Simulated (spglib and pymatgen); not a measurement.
Simulated powder pattern, Cu Kα1, λ = 1.54056 Å (kinematic, ideal powder, no thermal factors, no anomalous dispersion; the 14 strongest lines at most, above 1 %, up to 2θ = 90°):

| 2θ (°) | I/Imax (%) |
|---|---|
| 20.43 | 7.6 |
| 29.05 | 100 |
| 41.55 | 28 |
| 46.73 | 3.6 |
| 51.49 | 42 |
| 60.21 | 18 |
| 64.28 | 1.8 |
| 68.22 | 19 |
| 75.81 | 6.0 |
| 83.14 | 23 |

Problem. Which structure gives this pattern?
A. Ba2TaTlO6, Fm-3m (No. 225), a = b = c = 8.5297 Å, α = β = γ = 90.00°
B. Ba2TaBiO6, Fm-3m (No. 225), a = b = c = 8.6870 Å, α = β = γ = 90.00°
C. Ba2ScTaO6, Fm-3m (No. 225), a = b = c = 8.3149 Å, α = β = γ = 90.00°
D. BaTa2Bi2O9, I4/mmm (No. 139), a = b = 3.9687 Å, c = 25.2636 Å, α = β = γ = 90.00°

Solution. B, Ba2TaBiO6, Fm-3m (No. 225), a = b = c = 8.6870 Å, α = β = γ = 90.00°

Other candidates: Ba2ScTaO6, DFT-relaxed, Materials Project mp-1205823; Ba2TaTlO6, DFT-relaxed, Materials Project mp-1205650; BaTa2Bi2O9, DFT-relaxed, Materials Project mp-23611.

Coordinates from mp-552200 of the Materials Project (computed, not measured). Analysis: spglib and pymatgen, 0.01 Å.
